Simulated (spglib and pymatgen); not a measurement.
Ti4H5: tetragonal, a = 4.2464 Å, b = 4.2464 Å, c = 4.5023 Å, α = 90.00°, β = 90.00°, γ = 90.00°.

Problem. Give the spacings of the planes (320) and (210) and the angle between them.

Solution. d(320) = 1.178 Å, d(210) = 1.899 Å, angle between normals 7.1°; both lie in the zone [0 0 -1].

Problem. Give the spacings of the planes (313) and (010) and the angle between them.

Solution. d(313) = 1.001 Å, d(010) = 4.246 Å, angle between normals 76.4°; both lie in the zone [-1 0 1].

Problem. Compute d for (331) and (2 3 -2) and their interplanar angle.

Solution. d(331) = 0.977 Å, d(2 3 -2) = 1.044 Å, angle between normals 41.6°; both lie in the zone [-9 8 3].

Structure: Materials Project mp-1095024, relaxed with DFT. By spglib and pymatgen, symprec 0.01 Å.
